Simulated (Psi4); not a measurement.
C$_{3}$H$_{8}$O, triplet, at the geometry of the source list (a higher spin typed on purpose: for a closed-shell molecule this is an excited state), with bond 10-3 at 1.6 times its length. Base run: BLYP/def2-SVP (Psi4).

The Psi4 input:
```
memory 2 GB

molecule {
0 3
C    -1.07710000    0.68590000   -0.08530000
C    -0.00730000   -0.39510000   -0.24390000
C     1.37640000    0.13750000    0.10950000
O    -0.25900000   -1.49660000    0.61110000
H    -0.85500000    1.52940000   -0.73240000
H    -1.10320000    1.02880000    0.94600000
H    -2.05950000    0.29720000   -0.34890000
H    -0.00380000   -0.74310000   -1.29220000
H     1.38300000    0.47170000    1.14290000
H     2.55368000   -1.12698000   -0.06938000
H     1.63880000    0.96700000   -0.54030000
H    -1.14540000   -1.83010000    0.43590000
}

set {
  basis def2-svp
  reference uks
}

energy('blyp')
print_variables()
```

The base run was repeated with changes; each row names its change, and settings that it needs were set with it.

```tsv
change	ΔE vs base (µEh)	SCF cycles	grid points	basis functions
base	0.0	11	256624	96
soscf = true	0.0	8	256624	96
scf_type = out_of_core	99.3	11	256624	96
dft_spherical_points = 434	-7.9	11	368569	96
scf_type = dfdirj+link	0.0	11	256624	96
damping_percentage = 50	3.0	36	256624	96
scf_type = mem_df	0.0	11	256624	96
dft_pruning_scheme = robust	0.0	11	175800	96
level_shift = 0.3	0.0	13	256624	96
df_basis_scf = cc-pvtz-jkfit	0.4	11	256624	96
dft_radial_scheme = becke	0.0	11	227116	96
dft_nuclear_scheme = stratmann	-5.2	11	236093	96
basis_guess = true	0.0	6	256624	96
```

Open shells are given as the SCF converged; they aren't shown to be the lowest states, and a large step between rows can be another state.
